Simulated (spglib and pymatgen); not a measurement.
Space group P2₁/m (No. 11); a = 5.594 Å, b = 7.718 Å, c = 5.686 Å, α = γ = 90.00°, β = 93.86°

| atom | site | symmetry | x | y | z |
|---|---|---|---|---|---|
| Ca | 2e | m | 0.0212 | 0.2500 | 0.5605 |
| Ca | 2e | m | 0.5080 | 0.2500 | 0.0384 |
| Mn | 2a | -1 | 0.0000 | 0.0000 | 0.0000 |
| Sb | 2d | -1 | 0.5000 | 0.5000 | 0.5000 |
| O | 2e | m | 0.6052 | 0.2500 | 0.4592 |
| O | 2e | m | 0.0832 | 0.7500 | 0.0368 |
| O | 4f | 1 | 0.1976 | 0.0490 | 0.2972 |
| O | 4f | 1 | 0.3196 | 0.0513 | 0.7793 |

List all atoms of the conventional cell.

20 atoms, in fractional coordinates:

```
atom       x       y       z
----  ------  ------  ------
Ca    0.0212  0.2500  0.5605
Ca    0.9788  0.7500  0.4395
Ca    0.4920  0.7500  0.9616
Ca    0.5080  0.2500  0.0384
Mn    0.0000  0.0000  0.0000
Mn    0.0000  0.5000  0.0000
Sb    0.5000  0.0000  0.5000
Sb    0.5000  0.5000  0.5000
O     0.3948  0.7500  0.5408
O     0.6052  0.2500  0.4592
O     0.0832  0.7500  0.0368
O     0.9168  0.2500  0.9632
O     0.1976  0.0490  0.2972
O     0.1976  0.4510  0.2972
O     0.8024  0.5490  0.7028
O     0.8024  0.9510  0.7028
O     0.3196  0.0513  0.7793
O     0.3196  0.4487  0.7793
O     0.6804  0.5513  0.2207
O     0.6804  0.9487  0.2207
```

The structure is the DFT-relaxed one (GGA, GGA+U or r2SCAN) of Materials Project entry mp-557843. By spglib and pymatgen, symprec 0.01 Å.
